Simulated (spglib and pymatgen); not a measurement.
**LaYbS3 in Cmcm**

```cif
data_La4S12Yb4
_chemical_formula_sum 'La4 Yb4 S12'
_space_group_name_H-M_alt 'Cmcm'
_space_group_IT_number 63
_space_group_name_Hall '-C 2c 2'
_cell_length_a 4.06296
_cell_length_b 13.95778
_cell_length_c 8.87232
_cell_angle_alpha 90.000
_cell_angle_beta 90.000
_cell_angle_gamma 90.000
loop_
_atom_site_label
_atom_site_type_symbol
_atom_site_symmetry_multiplicity
_atom_site_Wyckoff_symbol
_atom_site_fract_x
_atom_site_fract_y
_atom_site_fract_z
_atom_site_occupancy
La1 La 4 c 0.00000 0.74696 0.25000 1
Yb1 Yb 4 a 0.00000 0.00000 0.00000 1
S1 S 4 c 0.00000 0.10861 0.25000 1
S2 S 8 f 0.00000 0.36342 0.08510 1
```

Problem. Do the factor-group analysis of the Γ-point phonons.

Solution. Point group mmm, 10 atoms in the primitive cell, 30 modes. Γ = 4Ag + 3B1g + B2g + 4B3g + 2Au + 6B1u + 6B2u + 4B3u. Acoustic: B1u + B2u + B3u. IR active: 5B1u + 5B2u + 3B3u. Raman active: 4Ag + 3B1g + B2g + 4B3g. Silent: 2Au. (Labels as in phonopy's character tables, standard setting.)

Structure: Materials Project mp-8215, relaxed with DFT. (spglib and pymatgen; tolerance 0.01 Å.)
